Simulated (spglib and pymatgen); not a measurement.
```
CELL_PARAMETERS angstrom
      8.18812     0.00000     0.00000
      0.00000     3.97379     0.00000
      0.00000     0.00000    13.77453
ATOMIC_POSITIONS crystal
  Pr 0.40591 0.25000 0.82844
  Pr 0.59409 0.75000 0.17156
  Pr 0.09409 0.75000 0.32844
  Pr 0.90591 0.25000 0.67156
  Cr 0.16066 0.25000 0.05123
  Cr 0.83934 0.75000 0.94877
  Cr 0.33934 0.75000 0.55123
  Cr 0.66066 0.25000 0.44877
  Se 0.48655 0.75000 0.39183
  Se 0.51345 0.25000 0.60817
  Se 0.01345 0.25000 0.89183
  Se 0.98655 0.75000 0.10817
  Se 0.30885 0.25000 0.21116
  Se 0.69115 0.75000 0.78884
  Se 0.19115 0.75000 0.71116
  Se 0.80885 0.25000 0.28884
  Se 0.15840 0.25000 0.49503
  Se 0.84160 0.75000 0.50497
  Se 0.34160 0.75000 0.99503
  Se 0.65840 0.25000 0.00497
```

Task: Write the same structure as an XYZ file.

Result: 
```xyz
20
Lattice="8.1881 0.0000 0.0000 0.0000 3.9738 0.0000 0.0000 0.0000 13.7745" Properties=species:S:1:pos:R:3 pbc="T T T"
Pr     3.3236     0.9934    11.4114
Pr     4.8645     2.9803     2.3632
Pr     0.7704     2.9803     4.5241
Pr     7.4177     0.9934     9.2504
Cr     1.3155     0.9934     0.7057
Cr     6.8726     2.9803    13.0689
Cr     2.7786     2.9803     7.5929
Cr     5.4096     0.9934     6.1816
Se     3.9839     2.9803     5.3973
Se     4.2042     0.9934     8.3773
Se     0.1101     0.9934    12.2845
Se     8.0780     2.9803     1.4900
Se     2.5289     0.9934     2.9086
Se     5.6592     2.9803    10.8659
Se     1.5652     2.9803     9.7959
Se     6.6230     0.9934     3.9786
Se     1.2970     0.9934     6.8188
Se     6.8911     2.9803     6.9557
Se     2.7971     2.9803    13.7061
Se     5.3911     0.9934     0.0685
```

Structure: Materials Project mp-861512, relaxed with DFT. By spglib and pymatgen, symprec 0.01 Å.
